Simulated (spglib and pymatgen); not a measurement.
A powder of CaCd2Cu9 is tetragonal.

Simulated powder pattern, Cu Kα1, λ = 1.54056 Å (kinematic, ideal powder, no thermal factors, no anomalous dispersion; the 18 strongest lines at most, above 1 %, up to 2θ = 90°):

| 2θ (°) | I/Imax (%) |
|---|---|
| 15.00 | 31 |
| 29.63 | 13 |
| 35.10 | 9.6 |
| 35.14 | 14 |
| 38.36 | 72 |
| 41.44 | 22 |
| 42.86 | 52 |
| 42.90 | 100 |
| 44.73 | 46 |
| 46.10 | 25 |
| 47.01 | 21 |
| 48.33 | 11 |
| 65.19 | 13 |
| 67.98 | 12 |
| 68.38 | 12 |
| 71.11 | 13 |
| 74.27 | 9.7 |
| 87.07 | 9.5 |

Question: What lattice and cell parameters give these lines?

Answer: Centring P, a = b = 8.3463 Å, c = 5.1037 Å, α = β = γ = 90.00°. Lines: 15.00° (110), 29.63° (211), 35.10° (221), 35.14° (002), 38.36° (311), 41.44° (202), 42.86° (321), 42.90° (212), 44.73° (410), 46.10° (330), 47.01° (401), 48.33° (411), 65.19° (313), 67.98° (512), 68.38° (323), 71.11° (522), 74.27° (004), 87.07° (632). The structure behind the pattern has space group P4/mbm (No. 127); the lines alone need not fix it.

The structure is the DFT-relaxed one (GGA, GGA+U or r2SCAN) of Materials Project entry mp-1190573. By spglib and pymatgen, symprec 0.01 Å.
